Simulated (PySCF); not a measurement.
Al(H)2(iPr) (C3H9Al), SMILES C[CH](C)[AlH2].

Coordinates come from a ωB97X-D3(BJ)/def2-SVP optimisation. The structure was generated by enumeration; whether it is a known compound was not checked.

Method: ωB97X/def2-TZVP run with PySCF.

Computed frontier levels, gap, dipole moment and polarisability:
- highest occupied level: -9.55 eV
- lowest empty level: 0.49 eV
- orbital gap: 10.04 eV
- dipole moment: 0.70 D
- quadrupole, principal values (traceless, Buckingham form, about the centre of nuclear charge): -4.35, -3.27, 7.62 D·Å
- mean static polarisability: 64.8 bohr³ (9.60 Å³)
- polarisability, principal values: 54.7, 67.2, 72.6 bohr³
